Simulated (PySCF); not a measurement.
WOCl₂, SMILES [O]=[W]([Cl])[Cl] (connectivity only; charge and spin as stated), neutral, multiplicity 3. Atoms are numbered in the order given.

```xyz
4

W      0.0000     0.0000     0.2148
O      0.0000     0.0000     1.9043
Cl     0.0000    -2.0072    -0.9157
Cl     0.0000     2.0072    -0.9157
```
Charge 0, spin multiplicity 3.

Coordinates come from a B3LYP-D3(BJ)/def2-SVP optimisation. The multiplicity is an assumed one; other spin states were not compared. The def2 effective core potentials stand for the cores of W; spin–orbit coupling is left out.

All values below come from B3LYP-D3(BJ)/def2-SVP (PySCF).

Frequencies are harmonic and unscaled.

| mode | ν (cm⁻¹) | IR (km/mol) | moving atoms (share of kinetic energy) |
|---|---|---|---|
| 1 | 100 | 1.0 | Cl 82 %, W 16 % |
| 2 | 112 | 10.7 | O 49 %, W 26 %, Cl 25 % |
| 3 | 179 | 4.1 | O 79 %, Cl 16 % |
| 4 | 386 | 16.6 | Cl 91 %, W 8 % |
| 5 | 402 | 84.1 | Cl 73 %, W 26 % |
| 6 | 1041 | 135.3 | O 92 %, W 8 % |
